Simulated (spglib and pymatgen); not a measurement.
LaCu6: a form to analyse

An unreduced description of a crystal follows.

```xyz
28
Lattice="8.1878 2.9054 5.3935 3.1414 2.0162 13.5335 -2.3383 -4.7871 6.1284" Properties=species:S:1:pos:R:3 pbc="T T T"
Cu     3.8121    -1.7551    13.0207
Cu     5.5936    -0.1623    12.3327
Cu     0.3746    -0.2729     2.1490
Cu     4.8419    -0.1652    14.6976
Cu     6.8176     2.2507     9.3047
Cu     5.6661    -0.1670    19.0449
Cu     7.5364     1.5147    18.3041
Cu     1.0354    -1.1039     8.0206
Cu     7.3446     0.1311    14.1215
Cu     7.4639     1.5194    11.5919
Cu     6.3124    -0.8983    21.3322
Cu     1.4262    -3.2962     9.5608
Cu     1.6483    -2.8652    12.2586
Cu     6.4158    -0.1079     9.9629
Cu     5.7854     1.2213    16.5153
Cu    -0.0914    -3.4345    14.2538
Cu     8.2881     1.5176    15.9392
Cu     3.5728    -0.5558     7.1405
Cu     5.0336     1.8815    10.9895
Cu     4.6792     1.1640     8.5314
Cu     3.9067    -0.4490    17.2227
Cu     8.4508     0.1884    22.1055
Cu     3.2939     1.3122    12.9847
Cu     9.3179     3.1075    17.6161
La     3.1733    -0.8007    10.3112
La     1.3106     0.5171     5.2498
La     1.7689    -0.7523    14.9321
La     5.9698     2.7171    13.8650
```

Task: What is the symmetry of this crystal? Give space group, standard cell and sites.

Result: Orthorhombic, point group mmm, Pearson symbol oP28; the primitive cell holds 28 atoms. Sites, in one of the equivalent choices of origin:

Space group Pnma (No. 62); a = 8.1205 Å, b = 5.1550 Å, c = 10.2260 Å, α = 90.00°, β = 90.00°, γ = 90.00°

```
atom  site  symmetry       x       y       z
----  ----  --------  ------  ------  ------
La      4c       .m.  0.2621  0.2500  0.4351
Cu      4c       .m.  0.1471  0.2500  0.1412
Cu      8d         1  0.4355  0.0052  0.1903
Cu      4c       .m.  0.0993  0.7500  0.4842
Cu      4c       .m.  0.1822  0.7500  0.2467
Cu      4c       .m.  0.0606  0.2500  0.9016
```

Structure: Materials Project mp-636256, relaxed with DFT. Worked out with spglib and pymatgen to 0.01 Å.
